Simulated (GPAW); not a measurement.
# Zr2NO2 MXene monolayer in an electric field

Aim: the dipole that a field along the normal induces in Zr2NO2 MXene monolayer.

Calculated with GPAW 26.7.0; GPAW, PAW setups; layer in a repeated cell with vacuum, relaxation of atoms and in-plane cell, in the first sound run; inputs show where later runs differ.

### Step 1. The structure

The cell holds 5 atoms: 2 O, 2 Zr and 1 N. Cell: a = 3.217 Å, b = 3.217 Å, c = 23.025 Å, α = 90.0°, β = 90.0°, γ = 120.0°. Vacuum lies along c.

### Step 2. Relaxation

Forces are removed first; all later runs use this geometry.

File run.py:

```python
import json
import numpy as np
from ase import Atoms
from ase.filters import FrechetCellFilter
from ase.optimize import BFGS
from gpaw import GPAW, PW

slab = Atoms(
    ['O', 'Zr', 'N', 'Zr', 'O'],
    positions=[
        [-0.00000, 1.85762, 9.00000],
        [1.60875, 0.92881, 10.24276],
        [0.00000, 0.00000, 11.51230],
        [-0.00000, 1.85762, 12.78184],
        [1.60875, 0.92881, 14.02460]],
    cell=[[3.2175, 0.0, 0.0], [-1.60875, 2.78644, 0.0], [0.0, 0.0, 23.0246]],
    pbc=[True, True, True])

slab.calc = GPAW(mode=PW(600), xc='PBE', kpts={'size': (12, 12, 1), 'gamma': True},
                 occupations={'name': 'fermi-dirac', 'width': 0.05}, nbands='160%',
                 convergence={'density': 1e-05}, maxiter=200,
                 symmetry={'tolerance': 1e-3}, txt='slab.txt')
result = {}
# The in-plane cell is free; stress needs a cell that repeats along all three vectors
path = []
opt = BFGS(FrechetCellFilter(slab, mask=[1, 1, 0, 0, 0, 1]), maxstep=0.2)
opt.attach(lambda: path.append((slab.get_potential_energy(), slab.positions.tolist(), slab.get_forces().tolist())))
result['relaxed'] = bool(opt.run(fmax=0.02, steps=45))
result['path'] = path
result['cell'] = slab.cell.tolist()
print('in-plane lattice', slab.cell.cellpar().round(4)[[0, 1, 5]])
energy = slab.get_potential_energy()
fermi = slab.calc.get_fermi_level()
v = slab.calc.get_electrostatic_potential().mean((0, 1)) - fermi
n = slab.calc.get_pseudo_density().mean((0, 1))
L = slab.cell[2, 2]
z = np.arange(len(v)) * L / len(v)
low, high = slab.positions[:, 2].min(), slab.positions[:, 2].max()
below, above = np.interp([low - 6.8, high + 6.8], z, v)
slopes = [np.interp(x, z, np.gradient(v, z)) for x in (low - 6.8, high + 6.8)]
eps = np.array([[slab.calc.get_eigenvalues(k, s) for k in range(len(slab.calc.get_ibz_k_points()))]
                for s in range(slab.calc.get_number_of_spins())]) - fermi
top, bottom = eps[eps < 0].max(), eps[eps > 0].min()
dipole = slab.get_dipole_moment()[2]
print(f'energy {energy:.4f} eV, Fermi level {fermi:.4f} eV, dipole {dipole:.5f} e A')
print(f'potential 6.8 A off the faces, from the Fermi level: lower {below:.4f} eV, upper {above:.4f} eV')
print(f'slope of the potential there: lower {slopes[0]:.5f}, upper {slopes[1]:.5f} eV/A')
print(f'nearest levels on the mesh: {top:.4f} and {bottom:.4f} eV')
print('magnetic moment', round(slab.get_magnetic_moment(), 3))
result.update(energy=energy, fermi=fermi, dipole=dipole, below=below, above=above, slopes=slopes, edges=[top, bottom],
              z=z.tolist(), v=v.tolist(), n=n.tolist(), positions=slab.positions.tolist(),
              forces=slab.get_forces(apply_constraint=False).tolist(), moments=slab.get_magnetic_moments().tolist())
json.dump(result, open('result.json', 'w'))
```

Command:

```sh
$ OMP_NUM_THREADS=1 OPENBLAS_NUM_THREADS=1 python run.py
```

Log:

```text
Step          Energy          fmax
BFGS:    0      -45.163428        4.918836
BFGS:    1      -45.900959        2.115857
BFGS:    2      -46.109987        0.421538
BFGS:    3      -46.116462        0.332603
BFGS:    4      -46.139387        0.198430
BFGS:    5      -46.142652        0.177586
BFGS:    6      -46.148138        0.179385
BFGS:    7      -46.156981        0.136450
BFGS:    8      -46.166205        0.070500
BFGS:    9      -46.170150        0.025191
BFGS:   10      -46.170631        0.002960
in-plane lattice [  3.2197   3.2197 120.    ]
energy -46.1606 eV, Fermi level -0.2641 eV, dipole 0.00001 e A
potential 6.8 A off the faces, from the Fermi level: lower 4.7726 eV, upper 4.7726 eV
slope of the potential there: lower -0.00049, upper 0.00049 eV/A
nearest levels on the mesh: -0.0044 and 0.0068 eV
magnetic moment 0.0
```

Elapsed: 14 min, on 1 thread of Intel Xeon Platinum 8259CL at 2.50GHz (Skylake/Cascade Lake), shared host; peak memory 0.46 GiB.

Numbers from this step:

- dipole along the normal: 9.12e-6 e·Å
- levels nearest the Fermi level on the mesh: -0.004352, 0.006758 eV from the Fermi level

Table of electrostatic potential energy of an electron (without an applied field's), less the Fermi level, planar mean by z:

z (Å), electrostatic potential energy of an electron (without an applied field's), less the Fermi level, planar mean (eV) and a bar from the least value:
```
        0        4.8 ##############################
        1        4.8 ##############################
        2        4.8 ##############################
        3        4.8 ##############################
        4        4.8 ##############################
        5        4.8 ##############################
        6        4.8 ##############################
        7        4.8 ##############################
        8        4.4 ##############################
        9       -8.3 ################
       10      -22.4 
       11       -7.0 #################
       12       -6.9 #################
       13      -22.8 
       14       -9.1 ###############
       15        4.3 ##############################
       16        4.8 ##############################
       17        4.8 ##############################
       18        4.8 ##############################
       19        4.8 ##############################
       20        4.8 ##############################
       21        4.8 ##############################
       22        4.8 ##############################
```

The pseudo valence density, planar mean oscillates, so the rows of the table below give means over windows of 1 Å about each position, cut where the curve ends. Its maxima inside the range that stand out by 2 % of the span (Å: e/Å³): 9.2: 0.908, 10.1: 1.19, 11.6: 0.659, 13.0: 1.19, 13.8: 0.908. Its minima: 9.6: 0.803, 10.9: 0.478, 12.1: 0.478, 13.5: 0.803.

The pseudo valence density, planar mean by z; means over each step:

| z (Å) | pseudo valence density, planar mean (e/Å³) |
| --- | --- |
| 6 | 4.4e-5 |
| 7 | 0.00130 |
| 8 | 0.0487 |
| 9 | 0.646 |
| 10 | 0.991 |
| 11 | 0.588 |
| 12 | 0.585 |
| 13 | 0.990 |
| 14 | 0.663 |
| 15 | 0.0522 |
| 16 | 0.00144 |
| 17 | 4.8e-5 |

The relaxation lowered the energy of the cell by 1.00 eV (energies extrapolated to zero smearing; the optimiser's log prints free energies). The largest force left on a free atom is 0.0030 eV/Å.

### Step 3. The slab's potential

With the geometry fixed, the planar mean of the potential gives the vacuum level on each side.

This step: GPAW, PAW setups; slab in vacuum (GPAW 26.7.0).

The cell differs from the one that the last finished run ended in (c 23.025 → 22.684 Å).

run.py, as its differences from that of step 2:

```diff
@@ -3,4 +3,2 @@
 from ase import Atoms
-from ase.filters import FrechetCellFilter
-from ase.optimize import BFGS
 from gpaw import GPAW, PW
@@ -10,23 +8,16 @@
     positions=[
-        [-0.00000, 1.85762, 9.00000],
-        [1.60875, 0.92881, 10.24276],
-        [0.00000, 0.00000, 11.51230],
-        [-0.00000, 1.85762, 12.78184],
-        [1.60875, 0.92881, 14.02460]],
-    cell=[[3.2175, 0.0, 0.0], [-1.60875, 2.78644, 0.0], [0.0, 0.0, 23.0246]],
-    pbc=[True, True, True])
+        [0.00000, 1.85889, 9.00000],
+        [1.60985, 0.92944, 9.98477],
+        [-0.00000, 0.00000, 11.34198],
+        [0.00000, 1.85889, 12.69919],
+        [1.60985, 0.92944, 13.68396]],
+    cell=[[3.2197, -0.0, 0.0], [-1.60985, 2.78834, 0.0], [0.0, 0.0, 22.684]],
+    pbc=[True, True, False])
 
-slab.calc = GPAW(mode=PW(600), xc='PBE', kpts={'size': (12, 12, 1), 'gamma': True},
+slab.calc = GPAW(mode=PW(500), xc='PBE', kpts={'size': (12, 12, 1), 'gamma': True},
                  occupations={'name': 'fermi-dirac', 'width': 0.05}, nbands='160%',
                  convergence={'density': 1e-05}, maxiter=200,
+                 poissonsolver={'dipolelayer': 'xy'},
                  symmetry={'tolerance': 1e-3}, txt='slab.txt')
 result = {}
-# The in-plane cell is free; stress needs a cell that repeats along all three vectors
-path = []
-opt = BFGS(FrechetCellFilter(slab, mask=[1, 1, 0, 0, 0, 1]), maxstep=0.2)
-opt.attach(lambda: path.append((slab.get_potential_energy(), slab.positions.tolist(), slab.get_forces().tolist())))
-result['relaxed'] = bool(opt.run(fmax=0.02, steps=45))
-result['path'] = path
-result['cell'] = slab.cell.tolist()
-print('in-plane lattice', slab.cell.cellpar().round(4)[[0, 1, 5]])
 energy = slab.get_potential_energy()
```

Log:

```text
energy -45.0292 eV, Fermi level -0.1917 eV, dipole -0.00060 e A
potential 6.8 A off the faces, from the Fermi level: lower 4.7653 eV, upper 4.7777 eV
slope of the potential there: lower -0.00102, upper 0.00102 eV/A
nearest levels on the mesh: -0.0058 and 0.0035 eV
magnetic moment 0.0
```

Wall time 83 s (1 thread); peak memory 0.27 GiB.

Numbers from this step:

```
dipole along the normal                    : -6.02e-4 e·Å
levels nearest the Fermi level on the mesh : -0.005829, 0.003480 eV from the Fermi level
upper work function                        : 4.778 eV
lower work function                        : 4.765 eV
```

The electrostatic potential energy of an electron (without an applied field's), less the Fermi level, planar mean by z:

| z (Å) | electrostatic potential energy of an electron (without an applied field's), less the Fermi level, planar mean (eV) |
| --- | --- |
| 0.0 | 4.77 |
| 0.5 | 4.77 |
| 1.0 | 4.77 |
| 1.5 | 4.77 |
| 2.0 | 4.77 |
| 2.5 | 4.77 |
| 3.0 | 4.76 |
| 3.5 | 4.76 |
| 4.0 | 4.76 |
| 4.5 | 4.76 |
| 5.0 | 4.76 |
| 5.5 | 4.76 |
| 6.0 | 4.76 |
| 6.5 | 4.76 |
| 7.0 | 4.74 |
| 7.5 | 4.63 |
| 8.0 | 4.03 |
| 8.5 | 0.366 |
| 9.0 | -12.5 |
| 9.5 | -15.0 |
| 10.0 | -23.8 |
| 10.5 | -12.7 |
| 11.0 | -7.54 |
| 11.5 | -10.6 |
| 12.0 | -8.57 |
| 12.5 | -21.4 |
| 13.0 | -19.3 |
| 13.5 | -13.0 |
| 14.0 | -3.71 |
| 14.5 | 3.37 |
| 15.0 | 4.53 |
| 15.5 | 4.73 |
| 16.0 | 4.76 |
| 16.5 | 4.77 |
| 17.0 | 4.77 |
| 17.5 | 4.77 |
| 18.0 | 4.78 |
| 18.5 | 4.78 |
| 19.0 | 4.78 |
| 19.5 | 4.78 |
| 20.0 | 4.78 |
| 20.5 | 4.78 |
| 21.0 | 4.78 |
| 21.5 | 4.78 |
| 22.0 | 4.78 |
| 22.5 | 4.78 |

The pseudo valence density, planar mean oscillates, so the rows of the table below give means over windows of 0.5 Å about each position, cut where the curve ends. Its maxima inside the range that stand out by 2 % of the span (Å: e/Å³): 9.07: 0.906, 10.02: 1.21, 11.34: 0.660, 12.67: 1.21, 13.61: 0.906. Its minima: 9.45: 0.800, 10.77: 0.482, 11.91: 0.482, 13.23: 0.800.

Table of pseudo valence density, planar mean by z; means over each step:

z (Å), pseudo valence density, planar mean (e/Å³) and a bar:
```
      6.0       0.00 
      6.5       0.00 
      7.0       0.00 
      7.5       0.01 
      8.0       0.07 ##
      8.5       0.36 ##########
      9.0       0.82 #######################
      9.5       0.88 ########################
     10.0       1.10 ##############################
     10.5       0.64 #################
     11.0       0.57 ################
     11.5       0.62 #################
     12.0       0.54 ###############
     12.5       0.98 ###########################
     13.0       0.99 ###########################
     13.5       0.85 #######################
     14.0       0.56 ###############
     14.5       0.13 ####
     15.0       0.02 #
     15.5       0.00 
     16.0       0.00 
     16.5       0.00
```

The potential is flat to 0.001 eV/Å where it is read, so the vacuum is wide enough.

### Step 4. In a field

A uniform field along the normal polarises the slab; the atoms stay fixed, so this is the electronic response alone.

run.py, as its differences from that of step 3:

```diff
@@ -4,2 +4,3 @@
 from gpaw import GPAW, PW
+from gpaw.external import ConstantElectricField
 
@@ -20,2 +21,3 @@
                  poissonsolver={'dipolelayer': 'xy'},
+                 external=ConstantElectricField(-0.2, [0, 0, 1]),
                  symmetry={'tolerance': 1e-3}, txt='slab.txt')
```

Log:

```text
energy -45.0348 eV, Fermi level -0.1929 eV, dipole -0.05632 e A
potential 6.8 A off the faces, from the Fermi level: lower 4.2056 eV, upper 5.3406 eV
slope of the potential there: lower -0.00102, upper 0.00102 eV/A
nearest levels on the mesh: -0.0058 and 0.0034 eV
magnetic moment 0.0
```

It took 5.1 min on 1 thread; peak memory 0.57 GiB.

This step gave:

```
dipole along the normal                                         : -0.05632 e·Å
levels nearest the Fermi level on the mesh                      : -0.005803, 0.003438 eV from the Fermi level
potential below the slab, the applied field's own ramp left out : 4.206 eV from the Fermi level
potential above the slab, the applied field's own ramp left out : 5.341 eV from the Fermi level
```

Table of electrostatic potential energy of an electron (without an applied field's), less the Fermi level, planar mean by z:

z (Å), electrostatic potential energy of an electron (without an applied field's), less the Fermi level, planar mean (eV) and a bar from the least value:
```
      0.0        4.8 #############################
      0.5        4.2 #############################
      1.0        4.2 #############################
      1.5        4.2 #############################
      2.0        4.2 #############################
      2.5        4.2 #############################
      3.0        4.2 #############################
      3.5        4.2 #############################
      4.0        4.2 #############################
      4.5        4.2 #############################
      5.0        4.2 #############################
      5.5        4.2 #############################
      6.0        4.2 #############################
      6.5        4.2 #############################
      7.0        4.2 #############################
      7.5        4.1 #############################
      8.0        3.5 ############################
      8.5       -0.1 ########################
      9.0      -12.9 ###########
      9.5      -15.4 #########
     10.0      -24.0 
     10.5      -12.8 ###########
     11.0       -7.6 #################
     11.5      -10.6 ##############
     12.0       -8.4 ################
     12.5      -21.2 ###
     13.0      -19.0 #####
     13.5      -12.6 ############
     14.0       -3.2 #####################
     14.5        3.9 #############################
     15.0        5.1 ##############################
     15.5        5.3 ##############################
     16.0        5.3 ##############################
     16.5        5.3 ##############################
     17.0        5.3 ##############################
     17.5        5.3 ##############################
     18.0        5.3 ##############################
     18.5        5.3 ##############################
     19.0        5.3 ##############################
     19.5        5.3 ##############################
     20.0        5.3 ##############################
     20.5        5.3 ##############################
     21.0        5.3 ##############################
     21.5        5.3 ##############################
     22.0        5.3 ##############################
     22.5        5.1 ##############################
```

Force by atom:

| atom | x (eV/Å) | y (eV/Å) | z (eV/Å) | size |
| --- | --- | --- | --- | --- |
| O1 | 0.000 | 0.000 | 0.086 | 0.086 |
| Zr2 | 0.000 | 0.000 | -0.124 | 0.124 |
| N3 | 0.000 | 0.000 | 0.018 | 0.018 |
| Zr4 | 0.000 | 0.000 | -0.062 | 0.062 |
| O5 | 0.000 | 0.000 | 0.086 | 0.086 |

The dipole is now -0.0563 e Å, against -6.0e-4 in the run without a field.

### Step 5. Field on

run.py, as its differences from that of step 4:

```diff
@@ -21,3 +21,3 @@
                  poissonsolver={'dipolelayer': 'xy'},
-                 external=ConstantElectricField(-0.2, [0, 0, 1]),
+                 external=ConstantElectricField(-0.1, [0, 0, 1]),
                  symmetry={'tolerance': 1e-3}, txt='slab.txt')
```

Log:

```text
energy -45.0306 eV, Fermi level -0.1920 eV, dipole -0.02816 e A
potential 6.8 A off the faces, from the Fermi level: lower 4.4882 eV, upper 5.0557 eV
slope of the potential there: lower -0.00102, upper 0.00102 eV/A
nearest levels on the mesh: -0.0058 and 0.0034 eV
magnetic moment 0.0
```

The job ended after 5 min (1 thread; peak memory 0.57 GiB).

This step gave:

```yaml
dipole_along_the_normal: -0.02816 e·Å
levels_nearest_the_fermi_level_on_the_mesh: -0.005822, 0.003428 eV from the Fermi level
potential_below_the_slab_the_applied_field_s_own_ramp_left_out: 4.488 eV from the Fermi level
potential_above_the_slab_the_applied_field_s_own_ramp_left_out: 5.056 eV from the Fermi level
```

Electrostatic potential energy of an electron (without an applied field's), less the Fermi level, planar mean against z:

| z (Å) | electrostatic potential energy of an electron (without an applied field's), less the Fermi level, planar mean (eV) |
| --- | --- |
| 0 | 4.77 |
| 1 | 4.49 |
| 2 | 4.49 |
| 3 | 4.49 |
| 4 | 4.49 |
| 5 | 4.49 |
| 6 | 4.48 |
| 7 | 4.46 |
| 8 | 3.77 |
| 9 | -12.7 |
| 10 | -23.9 |
| 11 | -7.58 |
| 12 | -8.51 |
| 13 | -19.2 |
| 14 | -3.47 |
| 15 | 4.80 |
| 16 | 5.04 |
| 17 | 5.05 |
| 18 | 5.05 |
| 19 | 5.05 |
| 20 | 5.06 |
| 21 | 5.06 |
| 22 | 5.06 |

Force by atom:

| atom | x (eV/Å) | y (eV/Å) | z (eV/Å) | size |
| --- | --- | --- | --- | --- |
| O1 | 0.0000 | 0.0000 | 0.0435 | 0.0435 |
| Zr2 | 0.0000 | 0.0000 | -0.0767 | 0.0767 |
| N3 | 0.0000 | -0.0001 | 0.0089 | 0.0089 |
| Zr4 | 0.0000 | 0.0000 | -0.0161 | 0.0161 |
| O5 | 0.0000 | 0.0000 | 0.0426 | 0.0426 |

The dipole is now -0.0282 e Å, against -6.0e-4 in the run without a field.

### Step 6. In a field

run.py, as its differences from that of step 5:

```diff
@@ -21,3 +21,3 @@
                  poissonsolver={'dipolelayer': 'xy'},
-                 external=ConstantElectricField(-0.1, [0, 0, 1]),
+                 external=ConstantElectricField(-0.05, [0, 0, 1]),
                  symmetry={'tolerance': 1e-3}, txt='slab.txt')
```

Log:

```text
energy -45.0295 eV, Fermi level -0.1918 eV, dipole -0.01408 e A
potential 6.8 A off the faces, from the Fermi level: lower 4.6298 eV, upper 4.9135 eV
slope of the potential there: lower -0.00102, upper 0.00102 eV/A
nearest levels on the mesh: -0.0058 and 0.0034 eV
magnetic moment 0.0
```

It took 5.1 min on 1 thread; peak memory 0.57 GiB.

The electrostatic potential energy of an electron (without an applied field's), less the Fermi level, planar mean by z:

| z (Å) | electrostatic potential energy of an electron (without an applied field's), less the Fermi level, planar mean (eV) |
| --- | --- |
| 0 | 4.77 |
| 1 | 4.63 |
| 2 | 4.63 |
| 3 | 4.63 |
| 4 | 4.63 |
| 5 | 4.63 |
| 6 | 4.62 |
| 7 | 4.60 |
| 8 | 3.90 |
| 9 | -12.6 |
| 10 | -23.8 |
| 11 | -7.56 |
| 12 | -8.54 |
| 13 | -19.2 |
| 14 | -3.59 |
| 15 | 4.67 |
| 16 | 4.90 |
| 17 | 4.91 |
| 18 | 4.91 |
| 19 | 4.91 |
| 20 | 4.91 |
| 21 | 4.91 |
| 22 | 4.91 |

### Step 7. Field on

run.py, as its differences from that of step 6:

```diff
@@ -21,3 +21,3 @@
                  poissonsolver={'dipolelayer': 'xy'},
-                 external=ConstantElectricField(-0.05, [0, 0, 1]),
+                 external=ConstantElectricField(0.05, [0, 0, 1]),
                  symmetry={'tolerance': 1e-3}, txt='slab.txt')
```

Log:

```text
energy -45.0295 eV, Fermi level -0.1918 eV, dipole 0.01408 e A
potential 6.8 A off the faces, from the Fermi level: lower 4.9135 eV, upper 4.6298 eV
slope of the potential there: lower -0.00102, upper 0.00102 eV/A
nearest levels on the mesh: -0.0058 and 0.0034 eV
magnetic moment 0.0
```

Elapsed: 5.4 min, on 1 thread; peak memory 0.57 GiB.

### Step 8. In a field

run.py, as its differences from that of step 7:

```diff
@@ -21,3 +21,3 @@
                  poissonsolver={'dipolelayer': 'xy'},
-                 external=ConstantElectricField(0.05, [0, 0, 1]),
+                 external=ConstantElectricField(0.1, [0, 0, 1]),
                  symmetry={'tolerance': 1e-3}, txt='slab.txt')
```

Log:

```text
energy -45.0306 eV, Fermi level -0.1920 eV, dipole 0.02816 e A
potential 6.8 A off the faces, from the Fermi level: lower 5.0557 eV, upper 4.4882 eV
slope of the potential there: lower -0.00102, upper 0.00102 eV/A
nearest levels on the mesh: -0.0058 and 0.0034 eV
magnetic moment 0.0
```

Wall time 5.2 min (1 thread); peak memory 0.57 GiB.

The dipole is now 0.0282 e Å, against -6.0e-4 in the run without a field.

(Continued in part 2 of 2.)

[Logs are printed without paths, hosts, clocks, repeated set-up lines and the standing remarks that a program may print on its own settings, such as how far it seeks lower states.]

[Hosts, paths, dates, database ids (printed as entryN), source tags and the programs' standing remarks are cut or masked in the printed files.]
